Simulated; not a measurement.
Unnamed-code run on PtAl₂ (I4mm, 3 atoms in the cell): self-consistent single point.

Method: PBE (plane waves, PAW; the unnamed code).

The change in words: lattice scaled by 0.98; kpoints.mp_grid.grid: 10 10 10 → 13 13 13; scf.occupations.width: 0.1 eV → 0.05 eV. Reference geometry:
```xyz
3
Lattice="0.0000 2.9639 2.9639 2.9639 0.0000 2.9639 2.9639 2.9639 0.0000" Properties=species:S:1:pos:R:3 pbc="T T T"
Al     1.4819     1.4819     1.4819
Al     4.4458     4.4458     4.4458
Pt     0.0000     0.0000     0.0500
```

Reference input (self-consistent single point, DFT, PBE, plane waves, default PAW files): basis.ecutwfc = 420 eV; kpoints.mp_grid.grid = 10 10 10; hamiltonian.xc = pbe; hamiltonian.pseudopotentials = {kind: paw} (the program's default PAW files); scf.occupations.method = gaussian; scf.occupations.width = 0.1 eV. This run's input differs from it in these lines:

Input for the unnamed code:
```diff
@@ -2,5 +2,5 @@
   lattice:
-    - [0.000000, 2.963865, 2.963865]
-    - [2.963865, 0.000000, 2.963865]
-    - [2.963865, 2.963865, 0.000000]
+    - [0.000000, 2.904588, 2.904588]
+    - [2.904588, 0.000000, 2.904588]
+    - [2.904588, 2.904588, 0.000000]
   atoms:
@@ -12,3 +12,3 @@
 kpoints:
-  mp_grid: { grid: [10, 10, 10] }
+  mp_grid: { grid: [13, 13, 13] }
 hamiltonian:
@@ -17,3 +17,3 @@
 scf:
-  occupations: { method: gaussian, width: 0.1 }
+  occupations: { method: gaussian, width: 0.05 }
 output:
```

Output, abridged:

```
SCF iter   1: F=—  HF=-13600.551278 eV  |F-HF|=—  |Δ(HF+E_count)|=         —  Δρ=2.36e-3  dr2=4.17e-3  ethr=1.77e-3  ⟨swp⟩=5.9  Hψ=16973  notcnv=0
all-band conjugate gradients solve this SCF's bands
preconditioner: auto → Kerker (q_TF=auto, 2.422 Å⁻¹)
SCF iter   2: F=—  HF=-13600.550839 eV  |F-HF|=—  |Δ(HF+E_count)|=   4.39e-4  Δρ=1.03e-3  dr2=5.81e-4  ethr=1.74e-5  ⟨swp⟩=1.9  Hψ=5273  notcnv=0
SCF iter   3: F=—  HF=-13600.550726 eV  |F-HF|=—  |Δ(HF+E_count)|=   1.13e-4  Δρ=3.70e-4  dr2=6.36e-5  ethr=2.42e-6  ⟨swp⟩=2.1  Hψ=4529  notcnv=0
SCF iter   4: F=—  HF=-13600.550685 eV  |F-HF|=—  |Δ(HF+E_count)|=   4.08e-5  Δρ=5.95e-5  dr2=1.89e-6  ethr=2.65e-7  ⟨swp⟩=2.7  Hψ=5261  notcnv=0
SCF iter   5: F=—  HF=-13600.550685 eV  |F-HF|=—  |Δ(HF+E_count)|=   3.13e-7  Δρ=1.55e-5  dr2=2.30e-7  ethr=7.88e-9  ⟨swp⟩=2.3  Hψ=4309  notcnv=0
SCF iter   6: F=-13600.550685 eV  HF=-13600.550685 eV  |F-HF|=1.41e-8  |Δ(HF+E_count)|=   8.02e-9  Δρ=8.07e-6  dr2=3.63e-8  ethr=4.17e-10  ⟨swp⟩=5.3  Hψ=11803  notcnv=0
SCF 1 converged in 6 iterations: F = -13600.550685 eV  dr2 = 3.63e-8
Free energy (F): -13600.550685 eV
Internal energy: -13600.549379 eV  (E = F + TS)
E sigma→0 (E₀):  -13600.550032 eV
Entropy (-TS):   -0.001307 eV (-0.436 meV/atom)
Fermi energy:    12.228324 eV
--- Forces (eV/Å), atoms counted from 1 ---
  atom   1  Al    -0.00000000     0.00000000     0.26756221
  atom   2  Al     0.00000000     0.00000000     0.26756221
  atom   3  Pt     0.00000000     0.00000000    -0.53512656
--- Stress (GPa, compression-positive) ---
       10.698871       0.000000       0.000000
        0.000000      10.698871       0.000000
        0.000000       0.000000      10.571709
  P = ⅓ Tr σ = 10.6565 GPa (106.565 kbar)
  The stress holds the Pulay correction. Without it, at fixed plane waves, as pw.x and ABINIT print it: P = 10.5893 GPa
```

The run converged in 6 iterations. Against the reference run the free energy rises by 38.6 meV/atom, the pressure goes from 1.36 to 10.66 GPa and the largest force goes from 0.421 to 0.535 eV/Å.

The starting cell has typed, rounded lattice constants, without a prior relaxation at this level. Its lattice was rescaled by up to half a per cent. One atom was moved a little off its site on purpose. For this run, on top of that: lattice scaled by 0.98. Spin polarisation is off. With a pressure of about 11 GPa the cell is away from its equilibrium volume at this level. The unnamed code's pressure includes its estimate of the finite-basis (Pulay) stress.
